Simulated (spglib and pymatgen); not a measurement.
# KBaNbS$_{4}$ structure problem

Space group Pnma (No. 62); a = 9.334 Å, b = 7.075 Å, c = 12.769 Å, α = β = γ = 90.00°

| atom | site | symmetry | x | y | z |
|---|---|---|---|---|---|
| K | 4c | .m. | 0.1356 | 0.2500 | 0.0747 |
| Ba | 4c | .m. | 0.0205 | 0.7500 | 0.3240 |
| Nb | 4c | .m. | 0.2292 | 0.2500 | 0.4235 |
| S | 4c | .m. | 0.4842 | 0.2500 | 0.0827 |
| S | 8d | 1 | 0.1810 | 0.0098 | 0.8414 |
| S | 4c | .m. | 0.1942 | 0.7500 | 0.0942 |

Q: List the spots of the zero-order Laue zone for the beam along [010].

A: one of each Friedel pair, out to 0.32 1/Å (kinematic intensities, thin crystal, no double diffraction; above 0.5 % of the strongest):

```tsv
hkl	g (1/Å)	d (Å)	I (%)
101	0.133	7.536	7.7
1 0 -1	0.133	7.536	7.7
002	0.157	6.385	0.6
102	0.190	5.270	28
1 0 -2	0.190	5.270	28
200	0.214	4.667	2.1
201	0.228	4.384	0.8
2 0 -1	0.228	4.384	0.8
103	0.258	3.873	18
1 0 -3	0.258	3.873	18
202	0.265	3.768	22
2 0 -2	0.265	3.768	22
004	0.313	3.192	100
203	0.318	3.145	15
2 0 -3	0.318	3.145	15
```

The structure is the DFT-relaxed one (GGA, GGA+U or r2SCAN) of Materials Project entry mp-16780. Worked out with spglib and pymatgen to 0.01 Å.
